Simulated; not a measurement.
# Zr2C(OH)2 MXene monolayer in a perpendicular field, part 2 of 2

Aim: how the Zr2C(OH)2 MXene monolayer screens a field along its normal, and what the field does to its bands. A positive field points along +c.

Plane-wave DFT, PBE-D3(BJ), built-in PAW (the session's first sound run).

So far. Step 8 (Single point, field 0.3 V/Å): The dipole is 0.214 e·Å. Step 9 (Response, atoms held): The induced dipole is that of a conductor 13.67 Å thick.

## (10) With spin-orbit coupling, k-mesh 12×12×1

This step: plane-wave DFT, PBE, fully relativistic PAW with spin-orbit coupling.

Heavy atoms split their bands by spin-orbit coupling, so this run uses fully relativistic files and two-component states.

The input, input.yaml:

```yaml
crystal:
  lattice:
    - [3.2908048008, 0.0, 0.0]
    - [-1.6454024004, 2.8499205564, 0.0]
    - [0.0, 0.0, 25.1516458357]
  atoms:
    - { symbol: H, position: [0.3333333333, 0.6666666667, 0.3578294661] }
    - { symbol: O, position: [0.3333333333, 0.6666666667, 0.3965101241] }
    - { symbol: Zr, position: [0.6666666667, 0.3333333333, 0.450649217] }
    - { symbol: C, position: [0.0, 0.0, 0.5] }
    - { symbol: Zr, position: [0.3333333333, 0.6666666667, 0.549350783] }
    - { symbol: O, position: [0.6666666667, 0.3333333333, 0.6034898759] }
    - { symbol: H, position: [0.6666666667, 0.3333333333, 0.6421705339] }
kpoints:
  mp_grid: { grid: [12, 12, 1] }
  band_path:
    path: [[0, 0, 0], [0.5, 0, 0], [0.33333333, 0.33333333, 0], [0, 0, 0]]
    npoints: 16
hamiltonian:
  xc: pbe
  pseudopotentials: { kind: paw_fr }
magnetization:
  noncollinear: true
  spin_orbit: true
scf:
  occupations: { method: fermi_dirac, width: 0.05 }
  convergence: { dr2_threshold: 1.0e-09 }
efield:
  axis: 3
  dipole_correction: true
  ramp_position: 0.97
  ramp_width: 0.06
  amplitude: 0
output:
  write_potential: true
  write_density: true
  volumetric_format: npy
```

On the command line:

```sh
$ dft run input.yaml --threads 4 --pin off --max-ram 6144MiB --backend cpu --events-out ev --progress --plain --runs-dir out
```

The job ended after 1.9 min (4 threads of Arm Neoverse V1, shared host; peak memory 1.6 GiB; 7.4 min of CPU time).

This step gave:

```yaml
energy_at_zero_smearing: -9791.9805 eV
work_function_upper_face: 2.065 eV
dipole_along_the_normal: 2.50e-6 e·Å
```

The electronic bands at the labelled points (eV, zero at the Fermi level):

```csv
point,band 41,band 42,band 43,band 44,band 45,band 46,band 47,band 48
Γ,-0.20,-0.20,-0.07,-0.07,0.22,0.22,0.27,0.27
halfway,-1.24,-1.24,0.71,0.71,0.81,0.81,1.42,1.42
M,-2.23,-2.23,2.12,2.12,3.09,3.09,3.27,3.27
halfway,-0.97,-0.97,1.99,1.99,2.37,2.37,2.52,2.52
K,0.80,0.80,1.18,1.18,1.23,1.23,2.92,2.92
halfway,-0.55,-0.55,0.03,0.03,1.14,1.14,1.29,1.29
Γ,-0.20,-0.20,-0.07,-0.07,0.22,0.22,0.27,0.27
```

The work function of the upper face is 2.06 eV.

## (11) With spin-orbit coupling, k-mesh 12×12×1, field 0.1 V/Å

The same in a field along the normal.

Edit input.yaml of step 10 so:

```diff
@@ -15,5 +15,3 @@
   mp_grid: { grid: [12, 12, 1] }
-  band_path:
-    path: [[0, 0, 0], [0.5, 0, 0], [0.33333333, 0.33333333, 0], [0, 0, 0]]
-    npoints: 16
+  band_path: { path: [[0, 0, 0], [0.12, 0, 0]], npoints: 24 }
 hamiltonian:
@@ -32,3 +30,3 @@
   ramp_width: 0.06
-  amplitude: 0
+  amplitude: 0.1
 output:
```

Elapsed: 1.9 min, on 4 threads; peak memory 1.6 GiB.

This step gave:

```
energy at zero smearing : -9791.9840 eV
dipole along the normal : 0.07083 e·Å
```

The dipole is 0.0708 e·Å.

## (12) A changed input

This step: plane-wave DFT, PBE-D3(BJ), built-in PAW.

An input spoilt on purpose, to show how the run answers: it repeats the earlier run at 0.05 V/Å with efield.ramp_position from 0.97 to 0.475, and scf.max_iter set to 50.

input.yaml, the sections that differ from step 11:

```yaml
kpoints:
  mp_grid: { grid: [18, 18, 1] }
  band_path:
    path: [[0, 0, 0], [0.5, 0, 0], [0.33333333, 0.33333333, 0], [0, 0, 0]]
    npoints: 16
hamiltonian:
  xc: pbe
  dispersion: d3bj
scf:
  occupations: { method: fermi_dirac, width: 0.05 }
  convergence: { dr2_threshold: 1.0e-10 }
  max_iter: 50
efield:
  axis: 3
  dipole_correction: true
  ramp_position: 0.475
  ramp_width: 0.06
  amplitude: 0.05
# crystal, output: as in step 11
# magnetization: removed
```

Wall time 0.25 s (4 threads); peak memory 0.33 GiB.

The run ended with an error.

The program's message: “Error: efield: ion 3 (C) at fractional coordinate 0.5000 along the field axis lies inside the sawtooth ramp with 2 of the planes that the density is read on at each end, [0.4639, 0.5461] — the ramp mu …”

The fault put into the input: the ramp among the atoms.

## (13) The same run with other settings

This step: plane-wave DFT, PBE-D3(BJ), built-in PAW, but for the change named below.

An input spoilt on purpose, to show how the run answers: it repeats the earlier run at 0.05 V/Å with hamiltonian.hubbard to sites: [species: Zr, l: d, u_eff: 20.0], and scf.max_iter set to 80.

Edit input.yaml of step 12 so:

```diff
@@ -21,2 +21,3 @@
   dispersion: d3bj
+  hubbard: { sites: [{ species: Zr, l: d, u_eff: 20.0 }] }
 scf:
@@ -24,3 +25,3 @@
   convergence: { dr2_threshold: 1.0e-10 }
-  max_iter: 50
+  max_iter: 80
 efield:
@@ -28,3 +29,3 @@
   dipole_correction: true
-  ramp_position: 0.475
+  ramp_position: 0.97
   ramp_width: 0.06
```

Elapsed: 25 s, on 4 threads; peak memory 0.75 GiB; 99 s of CPU time.

```csv
quantity,this run,earlier run,difference
dipole along the normal (e·Å),0.02775,0.03542,-0.0077
```

It moves by -0.00767 e·Å.

The fault (an enormous or negative U) shows in the results, which are not taken further.

## (14) Results

* gap without field: none
* work function, upper face: 2.06 eV
* equivalent conductor thickness, atoms held: 13.7 Å

What this shows: The induced dipole equals that of a perfect conductor 13.67 Å thick, while the outer atoms lie 7.15 Å apart. There is no gap over 0.03 eV, with or without the field. The main runs have no spin polarisation; a magnetic state could lie lower and would change these results. The field series itself is without spin-orbit coupling. In 2 runs of the series (0.2 V/Å and 0.3 V/Å) the program warns that electrons reach the sawtooth's ramp, which makes dipole and work function less sure. The MXene's terminations sit over the metal atoms of its far layer; the site over carbon or nitrogen, which some compounds prefer, was not run.

[Logs are printed without paths, hosts, clocks, repeated set-up lines and the standing remarks that a program may print on its own settings, such as how far it seeks lower states.]

[Hosts, paths, dates, database ids (printed as entryN), source tags and the programs' standing remarks are cut or masked in the printed files.]

[Maps of the electrostatic potential energy from the program leave out the sawtooth potential of an applied field or a dipole correction, so their vacuum need not be flat; planar profiles and work functions include it.]
